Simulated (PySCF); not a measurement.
Gas-phase reaction: SnHF₃ + HF ⇌ SnH₂F₂ + F₂

Method: PySCF energies plus ideal-gas RRHO corrections (1 bar). † marks an energy on the PBE0/def2-TZVP geometry and frequencies. All species are closed-shell singlets. Sn: scalar-relativistic def2 core potential, no spin-orbit coupling. SnHF₃, SnH₂F₂: computed as isolated molecules; such fragments, hydroxides, amides, oligomers or adducts are transient or little studied in the gas.

BLYP/def2-TZVP† gives ΔH°(298 K) = 535 kJ.

### Question
What do PBE/def2-TZVP†, ωB97X-V/def2-TZVP†, M06-2X/def2-TZVP† give?

### Answer
PBE/def2-TZVP†: 538 kJ; ωB97X-V/def2-TZVP†: 563 kJ; M06-2X/def2-TZVP†: 597 kJ. For scale, ΔH°(298 K) is 535 kJ at this level, 566 kJ at ωB97M-V/def2-TZVP†, and runs from 385 to 611 kJ over the 18 levels computed.
